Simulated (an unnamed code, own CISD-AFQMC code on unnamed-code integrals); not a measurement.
OS, SMILES `O=S` (lower triplet) (charge 0, multiplicity 3). The linear singlet lies higher and needs more than one determinant, so no gap is given.

Cartesian coordinates (Å):
SMILES: O=S
```xyz
2

O      0.7450     0.0000     0.0000
S     -0.7450     0.0000     0.0000
```
Charge 0, spin multiplicity 3.

Frozen-core correlation energies in cc-pVTZ at a geometry from B3LYP-D3(BJ)/def2-TZVP, on an HF energy of -472.40250 Ha (<S^2> = 2.05). Wave-function levels are from the unnamed code, the walk from an own CISD-AFQMC code on the unnamed code integrals (time step 0.005/Ha, trial state from CCSD amplitudes, largest double 0.07).

```
level    correlation energy (mHa)
-------  ------------------------
MP2                        -375.7
CCSD                       -388.6
CCSD(T)                    -407.0
```

Task: What correlation energy does phaseless AFQMC give, and where does it lie among these levels?

Result: -407.3 ± 0.4 mHa (one standard error). AFQMC minus each level: MP2 -31.6 mHa, CCSD -18.7 mHa, CCSD(T) -0.3 mHa.
